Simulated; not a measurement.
# N on Cu(110): change of the work function

How does N on the hollow site change the work function of Cu(110) as the layer fills?

Method: plane-wave DFT, PBE, built-in PAW.

## 1. The structure

The cell holds 4 atoms: 4 Cu. Its edges and angles: a = 3.610 Å, b = 2.553 Å, c = 21.829 Å, α = 90.0°, β = 90.0°, γ = 90.0°. Vacuum lies along c.

## 2. The clean slab

The bare slab comes first, as the zero from which every change is counted. The two lowest layers are held at bulk places and the upper ones relax. The dipole correction removes the false field that a one-sided slab makes across the periodic vacuum, so each face gets a flat vacuum level of its own.

The input, input.yaml:

```yaml
crystal:
  lattice:
    - [3.61, 0.0, 0.0]
    - [0.0, 2.5526554801, 0.0]
    - [0.0, 0.0, 21.8289832201]
  atoms:
    - { symbol: Cu, position: [0.5, 0.5, 0.412295887] }
    - { symbol: Cu, position: [0.0, 0.0, 0.4707652957] }
    - { symbol: Cu, position: [0.5, 0.5, 0.5292347043] }
    - { symbol: Cu, position: [0.0, 0.0, 0.587704113] }
kpoints:
  mp_grid: { grid: [12, 12, 1] }
hamiltonian:
  xc: pbe
scf:
  occupations: { method: fermi_dirac, width: 0.1 }
  convergence: { dr2_threshold: 1.0e-08 }
efield:
  axis: 3
  dipole_correction: true
  ramp_position: 0.97
  ramp_width: 0.06
relax:
  f_tol: 0.02
  max_steps: 60
  constraints: [{ sites: [0, 1] }]
output:
  write_potential: true
  write_density: true
  volumetric_format: npy
```

The run is started by

```console
dft run input.yaml --threads 4 --pin off --max-ram 16384MiB --backend cpu --events-out ev --progress --plain --runs-dir out
```

Numbers of over 12 decimals in the logs are rounded to 6 here.

The log of the run:

```text
Engine: dft, aarch64-unknown-linux-gnu
Pseudopotentials: kind: paw
Pseudopotential: Cu, paw, valence charge 19, recommended cutoff 420 eV (normal), Cu.paw
Functional definition: PBE
  parameter kappa = 0.804
  parameter beta = 0.066725
  exchange = pbe_x(kappa = kappa, mu = beta*pi^2/3)
  correlation = pbe_c(beta = beta)
Crystal: 4 atoms, lattice volume = 201.156 Å³
Basis set: ecut = 420 eV, 3941 PW (Γ), exchange–correlation on 50×36×300 points (8 copies of the dense FFT grid, shifted against one another)
Bands: 46, of which v1, the nominal top of the filled ones, is band 38 counted from 1 (37 counted from 0)
Symmetry: 4 space group operations
k-points: 49 of 144
Non-local potential: Cu, projectors of the file, l = 0: 3, l = 1: 2, l = 2: 3, l = 3: 1
PAW form: soft (Blöchl's): semilocal exchange-correlation on the pseudo side does not see the compensation charge
PAW one-centre angular grid: Cu, 590 points (default); XC on 64 Gauss nodes
Initial density: superposition of atomic densities (neutral atoms: chi_scale 0, normalization atom), corrected by the library's trained network
Initial wavefunctions: pseudopotential atomic-orbital guess
Functional: x = pbe(κ = 0.804, μ = 0.219515), c = pbe(β = 0.066725)
SCF iter   1: F=—  HF=-26498.839620 eV  |F-HF|=—  |Δ(HF+E_count)|=         —  Δρ=1.83e-3  dr2=3.89e-2  ethr=1.77e-3  p=0.000 e·Å  D=1.06e-13 V/Å  ΔV_dip=-0.00 eV  dr2_dipole=1.81e-9  V_vac-E_F(+/−)=4.30/4.30 eV  ⟨swp⟩=8.6  Hψ=10023  notcnv=0  defer=21
efield: sawtooth ramp at fractional position 0.9700 (set: `efield.ramp_position`, or a place that a band, a saddle search or an elastic batch's reference lends), width 0.0600; the density the first Hamiltonian is built on has a dipole p = 0.000 e·Å; the dipole correction subtracts the counter field D = 1.06e-13 V/Å, which shifts the + side's vacuum level by -0.00 eV against the − side's; the planar-averaged density in the ramp window peaks in size at 2.8e-6 e/Å³
preconditioner: auto → LDOS  [metal: Δε(μ)=0.026 eV  Ē_g=7.341 eV  σ=0.100 eV  W_gap=0.07  n_scr=38 (ndim 8)  ℏωp=17.4 eV  f_vac=0.693  D(μ)=1.55/eV (n_scr^D=8)  β→1.0]
SCF iter   2: F=—  HF=-26498.849870 eV  |F-HF|=—  |Δ(HF+E_count)|=   1.03e-2  Δρ=4.30e-3  dr2=2.76e-2  ethr=5.11e-5  p=0.000 e·Å  D=3.40e-5 V/Å  ΔV_dip=-0.00 eV  dr2_dipole=5.64e-8  V_vac-E_F(+/−)=4.39/4.39 eV  ⟨swp⟩=2.1  Hψ=4075  notcnv=0  defer=70
SCF iter   3: F=—  HF=-26498.844260 eV  |F-HF|=—  |Δ(HF+E_count)|=   5.61e-3  Δρ=8.28e-4  dr2=2.23e-3  ethr=3.63e-5  p=0.000 e·Å  D=1.32e-5 V/Å  ΔV_dip=-0.00 eV  dr2_dipole=4.16e-9  V_vac-E_F(+/−)=4.39/4.39 eV  ⟨swp⟩=2.1  Hψ=2910  notcnv=0  defer=70
SCF iter   4: F=—  HF=-26498.844465 eV  |F-HF|=—  |Δ(HF+E_count)|=   2.05e-4  Δρ=7.03e-4  dr2=8.80e-4  ethr=2.94e-6  p=0.000 e·Å  D=1.59e-5 V/Å  ΔV_dip=-0.00 eV  dr2_dipole=8.09e-10  V_vac-E_F(+/−)=4.38/4.38 eV  ⟨swp⟩=2.0  Hψ=3327  notcnv=0  defer=70
SCF iter   5: F=—  HF=-26498.844446 eV  |F-HF|=—  |Δ(HF+E_count)|=   1.91e-5  Δρ=3.29e-4  dr2=1.36e-4  ethr=1.16e-6  p=0.000 e·Å  D=8.78e-6 V/Å  ΔV_dip=-0.00 eV  dr2_dipole=4.02e-9  V_vac-E_F(+/−)=4.40/4.40 eV  ⟨swp⟩=2.0  Hψ=3374  notcnv=0  defer=70
SCF iter   6: F=—  HF=-26498.844437 eV  |F-HF|=—  |Δ(HF+E_count)|=   9.29e-6  Δρ=1.60e-4  dr2=3.83e-5  ethr=1.79e-7  p=0.000 e·Å  D=8.06e-6 V/Å  ΔV_dip=-0.00 eV  dr2_dipole=3.90e-10  V_vac-E_F(+/−)=4.40/4.40 eV  ⟨swp⟩=2.0  Hψ=3190  notcnv=0  defer=70
SCF iter   7: F=—  HF=-26498.844451 eV  |F-HF|=—  |Δ(HF+E_count)|=   1.37e-5  Δρ=3.90e-5  dr2=3.52e-6  ethr=5.04e-8  p=0.000 e·Å  D=5.05e-6 V/Å  ΔV_dip=-0.00 eV  dr2_dipole=8.10e-10  V_vac-E_F(+/−)=4.40/4.40 eV  ⟨swp⟩=2.0  Hψ=3148  notcnv=0  defer=70
SCF iter   8: F=—  HF=-26498.844410 eV  |F-HF|=—  |Δ(HF+E_count)|=   4.11e-5  Δρ=2.98e-5  dr2=1.11e-6  ethr=4.63e-9  p=0.000 e·Å  D=4.46e-6 V/Å  ΔV_dip=-0.00 eV  dr2_dipole=1.52e-9  V_vac-E_F(+/−)=4.41/4.41 eV  ⟨swp⟩=2.1  Hψ=3322  notcnv=0  defer=70
SCF iter   9: F=—  HF=-26498.844409 eV  |F-HF|=—  |Δ(HF+E_count)|=   5.06e-7  Δρ=6.35e-6  dr2=4.66e-8  ethr=1.46e-9  p=0.000 e·Å  D=3.61e-8 V/Å  ΔV_dip=-0.00 eV  dr2_dipole=3.83e-10  V_vac-E_F(+/−)=4.41/4.41 eV  ⟨swp⟩=2.0  Hψ=3183  notcnv=0  defer=70
SCF iter  10: F=—  HF=-26498.844410 eV  |F-HF|=—  |Δ(HF+E_count)|=   6.09e-7  Δρ=7.32e-6  dr2=7.28e-8  ethr=1.32e-11  p=0.000 e·Å  D=1.52e-6 V/Å  ΔV_dip=-0.00 eV  dr2_dipole=1.45e-10  V_vac-E_F(+/−)=4.41/4.41 eV  ⟨swp⟩=9.8  Hψ=15612  notcnv=0
SCF iter  11: F=—  HF=-26498.844410 eV  |F-HF|=—  |Δ(HF+E_count)|=   3.21e-8  Δρ=4.38e-6  dr2=2.56e-8  ethr=6.13e-11  p=-0.000 e·Å  D=-3.92e-7 V/Å  ΔV_dip=0.00 eV  dr2_dipole=9.38e-11  V_vac-E_F(+/−)=4.41/4.41 eV  ⟨swp⟩=2.0  Hψ=3419  notcnv=0  defer=61
SCF iter  12: F=-26498.844410 eV  HF=-26498.844410 eV  |F-HF|=4.57e-9  |Δ(HF+E_count)|=   3.61e-8  Δρ=7.69e-7  dr2=8.91e-10  ethr=1.32e-11  p=0.000 e·Å  D=9.59e-8 V/Å  ΔV_dip=-0.00 eV  dr2_dipole=1.50e-12  V_vac-E_F(+/−)=4.41/4.41 eV  ⟨swp⟩=8.8  Hψ=13776  notcnv=0
SCF 1 converged in 12 iterations: F = -26498.844410 eV  dr2 = 8.91e-10
  greatest PAW one-centre occupation: 1.000 electrons in one spin orbital (limit 2), on the Cu atom at site 0 (counted from 0), in its partial waves of l = 0
relax step   1: F+E_penalty+E_count = -26498.84440968 eV  Δ(F+E_penalty+E_count) = +0.000e0 eV  max|allowed force component| = 4.337e-1 eV/Å  Δτ_max = 0.0000 Å  (12 SCF iters, accepted)
Initial density: handed on by an earlier stage of this run
Initial wavefunctions: those handed on with the density
iter 1 solved again at ethr=2.74e-6 eV; its pass at ethr=3.10e-3 eV (dr2=2.08e-3 eV) is discarded
SCF iter   1: F=—  HF=-26498.856507 eV  |F-HF|=—  |Δ(HF+E_count)|=         —  Δρ=1.47e-3  dr2=2.03e-3  ethr=2.74e-6  p=0.000 e·Å  D=2.87e-7 V/Å  ΔV_dip=-0.00 eV  dr2_dipole=7.89e-6  V_vac-E_F(+/−)=4.41/4.41 eV  ⟨swp⟩=2.4  Hψ=7328  notcnv=0  defer=69
efield: sawtooth ramp at fractional position 0.9700 (set: `efield.ramp_position`, or a place that a band, a saddle search or an elastic batch's reference lends), width 0.0600; the density the first Hamiltonian is built on has a dipole p = 0.000 e·Å; the dipole correction subtracts the counter field D = 2.87e-7 V/Å, which shifts the + side's vacuum level by -0.00 eV against the − side's; the planar-averaged density in the ramp window peaks in size at 3.4e-6 e/Å³
preconditioner: auto → LDOS  [metal: Δε(μ)=0.060 eV  Ē_g=7.457 eV  σ=0.100 eV  W_gap=0.15  n_scr=38 (ndim 8)  ℏωp=17.4 eV  f_vac=0.692  D(μ)=1.63/eV (n_scr^D=8)  β→1.0]
[...]
SCF iter   6: F=—  HF=-26498.855709 eV  |F-HF|=—  |Δ(HF+E_count)|=   6.74e-7  Δρ=1.18e-5  dr2=4.45e-7  ethr=1.14e-8  p=-0.000 e·Å  D=-4.32e-5 V/Å  ΔV_dip=0.00 eV  dr2_dipole=9.52e-8  V_vac-E_F(+/−)=4.42/4.41 eV  ⟨swp⟩=2.0  Hψ=3175  notcnv=0  defer=69
SCF iter   7: F=—  HF=-26498.855710 eV  |F-HF|=—  |Δ(HF+E_count)|=   8.10e-7  Δρ=1.42e-5  dr2=2.37e-7  ethr=5.86e-10  p=-0.000 e·Å  D=-2.57e-5 V/Å  ΔV_dip=0.00 eV  dr2_dipole=4.48e-10  V_vac-E_F(+/−)=4.41/4.41 eV  ⟨swp⟩=3.6  Hψ=4531  notcnv=0  defer=69
SCF iter   8: F=—  HF=-26498.855710 eV  |F-HF|=—  |Δ(HF+E_count)|=   6.54e-8  Δρ=3.90e-6  dr2=2.56e-8  ethr=3.11e-10  p=-0.000 e·Å  D=-1.95e-5 V/Å  ΔV_dip=0.00 eV  dr2_dipole=2.48e-11  V_vac-E_F(+/−)=4.41/4.41 eV  ⟨swp⟩=2.0  Hψ=3159  notcnv=0  defer=69
SCF iter   9: F=-26498.855710 eV  HF=-26498.855710 eV  |F-HF|=7.00e-9  |Δ(HF+E_count)|=   5.23e-8  Δρ=1.91e-6  dr2=7.75e-9  ethr=1.32e-11  p=-0.000 e·Å  D=-1.52e-5 V/Å  ΔV_dip=0.00 eV  dr2_dipole=1.50e-10  V_vac-E_F(+/−)=4.41/4.41 eV  ⟨swp⟩=9.0  Hψ=14755  notcnv=0
SCF 2 converged in 9 iterations: F = -26498.855710 eV  dr2 = 7.75e-9
relax step   2: F+E_penalty+E_count = -26498.85571010 eV  Δ(F+E_penalty+E_count) = -1.130e-2 eV  max|allowed force component| = 3.031e-1 eV/Å  Δτ_max = 0.0205 Å  (9 SCF iters, accepted)
SCF iter   1: F=—  HF=-26498.870325 eV  |F-HF|=—  |Δ(HF+E_count)|=         —  Δρ=3.28e-3  dr2=1.04e-2  ethr=1.38e-4  p=-0.000 e·Å  D=-1.53e-5 V/Å  ΔV_dip=0.00 eV  dr2_dipole=6.45e-5  V_vac-E_F(+/−)=4.42/4.42 eV  ⟨swp⟩=4.6  Hψ=5913  notcnv=0  defer=69
efield: sawtooth ramp at fractional position 0.9700 (set: `efield.ramp_position`, or a place that a band, a saddle search or an elastic batch's reference lends), width 0.0600; the density the first Hamiltonian is built on has a dipole p = -0.000 e·Å; the dipole correction subtracts the counter field D = -1.53e-5 V/Å, which shifts the + side's vacuum level by +0.00 eV against the − side's; the planar-averaged density in the ramp window peaks in size at 5.0e-6 e/Å³
preconditioner: auto → LDOS  [metal: Δε(μ)=0.062 eV  Ē_g=7.466 eV  σ=0.100 eV  W_gap=0.15  n_scr=38 (ndim 8)  ℏωp=17.4 eV  f_vac=0.693  D(μ)=1.60/eV (n_scr^D=8)  β→1.0]
SCF iter   2: F=—  HF=-26498.867857 eV  |F-HF|=—  |Δ(HF+E_count)|=   2.47e-3  Δρ=2.53e-3  dr2=9.92e-3  ethr=1.36e-5  p=-0.001 e·Å  D=-6.25e-4 V/Å  ΔV_dip=0.01 eV  dr2_dipole=2.97e-4  V_vac-E_F(+/−)=4.46/4.44 eV  ⟨swp⟩=2.0  Hψ=4766  notcnv=0  defer=67
SCF iter   3: F=—  HF=-26498.868105 eV  |F-HF|=—  |Δ(HF+E_count)|=   2.49e-4  Δρ=2.95e-3  dr2=1.06e-2  ethr=1.31e-5  p=0.001 e·Å  D=4.83e-4 V/Å  ΔV_dip=-0.01 eV  dr2_dipole=3.94e-5  V_vac-E_F(+/−)=4.42/4.43 eV  ⟨swp⟩=2.0  Hψ=4201  notcnv=0  defer=67
SCF iter   4: F=—  HF=-26498.866901 eV  |F-HF|=—  |Δ(HF+E_count)|=   1.20e-3  Δρ=1.88e-3  dr2=4.37e-3  ethr=1.31e-5  p=0.000 e·Å  D=2.41e-4 V/Å  ΔV_dip=-0.01 eV  dr2_dipole=1.68e-5  V_vac-E_F(+/−)=4.42/4.43 eV  ⟨swp⟩=1.0  Hψ=2189  notcnv=0  defer=67
SCF iter   5: F=—  HF=-26498.866139 eV  |F-HF|=—  |Δ(HF+E_count)|=   7.61e-4  Δρ=4.79e-4  dr2=2.67e-4  ethr=5.75e-6  p=-0.000 e·Å  D=-1.94e-4 V/Å  ΔV_dip=0.00 eV  dr2_dipole=4.24e-7  V_vac-E_F(+/−)=4.43/4.43 eV  ⟨swp⟩=2.0  Hψ=3232  notcnv=0  defer=67
SCF iter   6: F=—  HF=-26498.866075 eV  |F-HF|=—  |Δ(HF+E_count)|=   6.42e-5  Δρ=6.53e-5  dr2=7.23e-6  ethr=3.51e-7  p=-0.000 e·Å  D=-2.68e-4 V/Å  ΔV_dip=0.01 eV  dr2_dipole=2.93e-7  V_vac-E_F(+/−)=4.43/4.43 eV  ⟨swp⟩=2.0  Hψ=3246  notcnv=0  defer=67
SCF iter   7: F=—  HF=-26498.866019 eV  |F-HF|=—  |Δ(HF+E_count)|=   5.56e-5  Δρ=3.49e-5  dr2=2.80e-6  ethr=9.52e-9  p=-0.000 e·Å  D=-3.00e-4 V/Å  ΔV_dip=0.01 eV  dr2_dipole=3.05e-7  V_vac-E_F(+/−)=4.43/4.43 eV  ⟨swp⟩=2.0  Hψ=3994  notcnv=0  defer=67
SCF iter   8: F=—  HF=-26498.866020 eV  |F-HF|=—  |Δ(HF+E_count)|=   3.36e-7  Δρ=3.28e-5  dr2=1.56e-6  ethr=3.69e-9  p=-0.000 e·Å  D=-3.00e-4 V/Å  ΔV_dip=0.01 eV  dr2_dipole=7.27e-8  V_vac-E_F(+/−)=4.43/4.43 eV  ⟨swp⟩=2.0  Hψ=3106  notcnv=0  defer=67
SCF iter   9: F=—  HF=-26498.866020 eV  |F-HF|=—  |Δ(HF+E_count)|=   3.69e-8  Δρ=5.54e-6  dr2=1.37e-7  ethr=2.06e-9  p=-0.000 e·Å  D=-3.03e-4 V/Å  ΔV_dip=0.01 eV  dr2_dipole=2.28e-8  V_vac-E_F(+/−)=4.43/4.43 eV  ⟨swp⟩=2.0  Hψ=3035  notcnv=0  defer=67
SCF iter  10: F=-26498.866020 eV  HF=-26498.866020 eV  |F-HF|=6.27e-8  |Δ(HF+E_count)|=   1.36e-7  Δρ=1.68e-6  dr2=5.92e-9  ethr=1.32e-11  p=-0.000 e·Å  D=-3.04e-4 V/Å  ΔV_dip=0.01 eV  dr2_dipole=2.60e-10  V_vac-E_F(+/−)=4.43/4.43 eV  ⟨swp⟩=7.9  Hψ=15803  notcnv=0
SCF 3 converged in 10 iterations: F = -26498.866020 eV  dr2 = 5.92e-9
relax step   3: F+E_penalty+E_count = -26498.86601991 eV  Δ(F+E_penalty+E_count) = -1.031e-2 eV  max|allowed force component| = 6.178e-3 eV/Å  Δτ_max = 0.0556 Å  (10 SCF iters, accepted)
NSCF: frozen V_eff on 49 k-points
the search or the solves at the SCF's close seem to have found levels that the self-consistency loop had missed (the run counts 1). By its estimate they hold under 1e-12 electrons; where the run keeps them, the occupations were computed again with them
WARN: The input density's exchange-correlation potential varies sharply where the density is thin. Do not read a vacuum level from v_tot or v_xc, or from such a field of the output density. On a cell that repeats whose density bears no net charge and no dipole along the vacuum's axis use v_es (v_loc + v_h of the components); under efield.dipole_correction with no amplitude use v_es + v_field, which holds any external [...]
SCF converged after 10 iterations
Free energy (F): -26498.866020 eV
Harris-Foulkes:  -26498.866020 eV  (|F-HF|=6.27e-8)
Internal energy: -26498.813342 eV  (E = F + TS)
E sigma→0 (E₀):  -26498.839681 eV
Entropy (-TS):   -0.052678 eV (-13.170 meV/atom)
Fermi energy:    0.599702 eV
Dipole field:    D = -0.000325 V/Å  (p = -0.000362 e·Å, saw-weighted, corrected)
Work function:   Φ+ = 4.4340 eV   Φ− = 4.4269 eV
Levels:          The Fermi level and band energies are counted from a zero that moves with the ramp; work functions are not
--- Per-component energies (eV) ---
  E_band       = -2645.086871
  E_kinetic    = 1197.356169
  E_local      = -139158.538289  (includes V_loc(G=0)·N_el)
  E_nonlocal   = 1570.109886
  E_hartree    = 68014.072616
  E_xc         = -353.452587
  E_vxc        = -455.672866  (∫ρ·V_xc dr)
  E_paw        = -6661.783575  (= ΣΔE_a)
  E_vpaw       = -1826.478682  (= ΣTr[D̂ρ^β])
  E_aug_tail   = 0.001113  (compensation charges beyond the density's cutoff)
  E_efield     = 0.000000  (sawtooth field / dipole correction)
  E_vefield    = 0.000260  (∫n·V_field dr)
  E_ewald      = 48893.421326
  E_smearing   = -0.052678  (= −TS)
  E_closure    = 0.000000  (closes the sum)
  Σ components = -26498.866020   (vs F -26498.866020, Δ=0.00e0)
--- Forces (eV/Å), atoms counted from 1 ---
  atom   1  Cu     0.00000000     0.00000000     0.39489467
  atom   2  Cu     0.00000000     0.00000000    -0.39547061
  atom   3  Cu     0.00000000     0.00000000     0.00617840
  atom   4  Cu     0.00000000     0.00000000    -0.00556464
  max |Σ_I F_I| component: 3.78e-5 eV/Å
--- Band table (eV; the first three rows and the last of 49) ---
  k-point 0: bands = [... 34 lower, -1.1118, -0.9747, -0.9585, -0.7847, -0.0266, 2.7061, 3.7012, 4.5938, ... 4 higher]
  k-point 1: bands = [... 34 lower, -1.0342, -1.0075, -0.8924, -0.8681, 0.1231, 2.8767, 4.0118, 4.7516, ... 4 higher]
  k-point 2: bands = [... 34 lower, -1.0976, -1.0026, -0.9500, -0.8175, 0.5503, 3.3665, 4.8493, 5.2218, ... 4 higher]
  k-point 48: bands = [... 34 lower, -0.8274, -0.7855, 1.2466, 1.2826, 4.3491, 4.4451, 4.8089, 4.8495, ... 4 higher]
--- Relaxed structure (3 steps of the walk, 3 accepted, 0 SCFs on fresh bases) ---
  F+E_penalty+E_count = -26498.86601991 eV   max|allowed force component| = 6.178e-3 eV/Å
  atoms:
    - { symbol: Cu, position: [0.5, 0.5, 0.412296] }
    - { symbol: Cu, position: [0.0, 0.0, 0.4707652957] }
    - { symbol: Cu, position: [0.5, 0.5, 0.532718] }
    - { symbol: Cu, position: [0.0, 0.0, 0.586149] }
```

It took 37 s on 4 threads of Arm Neoverse V1, shared host; peak memory 0.68 GiB.

Step by step:

```csv
step,energy less that of the first step (eV),largest force component (eV/Å)
1,0.0000,0.4337
2,-0.0113,0.3031
3,-0.0216,0.0062
```

Forces are held to the 4 operations that the run works with; a distortion that breaks them can't arise in this run.

The atoms that moved most (Å):

```csv
atom,dx,dy,dz,length
Cu3,0.000,0.000,0.076,0.076
Cu4,0.000,0.000,-0.034,0.034
```

Final coordinates:

```xyz
4
Lattice="3.6100 0.0000 0.0000 0.0000 2.5527 0.0000 0.0000 0.0000 21.8290" Properties=species:S:1:pos:R:3
Cu    1.8050    1.2763    9.0000
Cu    0.0000    0.0000   10.2763
Cu    1.8050    1.2763   11.6287
Cu    0.0000    0.0000   12.7950
```

Numbers from this step:

```yaml
energy_at_zero_smearing: -26498.8397 eV
work_function_upper_face: 4.434 eV
dipole_along_the_normal: -3.62e-4 e·Å
```

Running mean over 1.276 Å of the planar mean; the ramp of the sawtooth is left out. Table of electron's electrostatic potential energy less the Fermi level by z:

```csv
z (Å),electron's electrostatic potential energy less the Fermi level (eV)
3,4.43
4,4.43
5,4.43
6,4.40
7,4.17
8,0.975
9,-7.52
10,-8.65
11,-8.19
12,-9.65
13,-6.67
14,2.39
15,4.28
16,4.42
17,4.43
18,4.43
```

The relaxation took 3 steps and lowered the energy by 0.022 eV; the largest force on the free atoms ends at 0.0062 eV/Å.

The work function of the upper face is 4.43 eV.

(Continued in part 2 of 4.)

[Logs are printed without paths, hosts, clocks, repeated set-up lines and the standing remarks that a program may print on its own settings, such as how far it seeks lower states.]

[Hosts, paths, dates, database ids (printed as entryN), source tags and the programs' standing remarks are cut or masked in the printed files.]

[Maps of the electrostatic potential energy from the program leave out the sawtooth potential of an applied field or a dipole correction, so their vacuum need not be flat; planar profiles and work functions include it.]
